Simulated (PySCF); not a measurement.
One ligand Y is varied and pulled off as a radical: Ti(OCH3)3–Y. All species are isolated molecules in the gas phase. One relaxed conformer stands for each flexible species; it need not be the lowest. Multiplicities are imposed; where one is given, others were not computed. Strings in code marks are SMILES.

The LUMO from two functionals at the same geometries (TPSS-D3(BJ)/def2-SVP), both in PySCF: PBE-D3(BJ)/def2-TZVP and B3LYP-D3(BJ)/def2-TZVP. B3LYP has the VWN-RPA correlation part, as in Gaussian. 

| species | B3LYP-D3(BJ)/def2-TZVP (eV) |
|---|---|
| Y = Cl ([Ti(OCH3)3(Cl)]) | -1.63 |
| Y = F | -1.34 |
| Y = SH ([Ti(OCH3)3(SH)]) | -1.56 |

**Question.** What does PBE-D3(BJ)/def2-TZVP give for each?

**Answer.** 
- Y = Cl ([Ti(OCH3)3(Cl)]): -2.26
- Y = F: -1.97
- Y = SH ([Ti(OCH3)3(SH)]): -2.22
Over these rows, drawn at random from the members with no instability flagged (it was tested for open shells, ions and some series alone), PBE minus B3LYP-D3(BJ): mean -0.64 eV, from -0.67 eV to -0.63 eV.
